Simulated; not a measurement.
## Parameter sweep on Ga4BiAs3 (P-43m, 8 atoms in the cell)

```yaml
crystal:
  lattice:
    - [5.94039, 0.00000, 0.00000]
    - [0.00000, 5.94039, 0.00000]
    - [0.00000, 0.00000, 5.94039]
  atoms:
    - { symbol: Ga, position: [0.26072, 0.26072, 0.26072] }
    - { symbol: Ga, position: [0.26072, 0.73928, 0.73928] }
    - { symbol: Ga, position: [0.73928, 0.73928, 0.26072] }
    - { symbol: Ga, position: [0.73928, 0.26072, 0.73928] }
    - { symbol: Bi, position: [0.00000, 0.00000, 0.00000] }
    - { symbol: As, position: [0.50000, 0.50000, 0.00000] }
    - { symbol: As, position: [0.00000, 0.50000, 0.50000] }
    - { symbol: As, position: [0.50000, 0.00000, 0.50000] }
```

Base run A: LDA (PW92), default PAW files made with PBE run with an electronic-structure code, self-consistent single point.

Its settings: kpoints.mp_grid.grid = 3 3 3; hamiltonian.xc = lda; hamiltonian.pseudopotentials = {kind: paw} (the program's default PAW files); scf.occupations.method = gaussian; scf.occupations.width = 0.2 eV.

The starting cell comes from a database of computed structures (which also holds hypothetical and non-ambient phases and stackings), without a prior relaxation at this level. In the base run, with a pressure of about -4 GPa the cell is away from its equilibrium volume at this level. The program's pressure includes its estimate of the finite-basis (Pulay) stress. The run gives no clean gap (levels at the Fermi energy touch, overlap or are partly filled at this smearing), which alone does not show that the compound is a metal. Without a gap this mesh is coarse (it stands for a supercell whose shortest vector is 18 Å).

ΔF is the free energy per atom less that of run A. 

Run A gave: pressure (GPa) -4.44; largest force (eV/Å) 0.055; iterations 7.

Runs:
- B: scf.algorithm: default → direct_min
- C: scf.eigensolver.kind: default (the program chose band_cg) → davidson
- D: basis.precision: default → f64
- E: scf.self_checks: default → high

Which runs reach the base run's state, and which is quickest in iterations?

Runs B, C, D, E gave the same state as A (within 1 meV/atom).

```csv
run,ΔF (meV/atom),pressure (GPa),largest force (eV/Å),iterations
A,0.00,-4.44,0.055,7
B,0.00,-4.44,0.055,6
C,0.00,-4.44,0.055,8
D,0.00,-4.44,0.055,7
E,0.00,-4.44,0.055,7
```

Keys are those of the program.
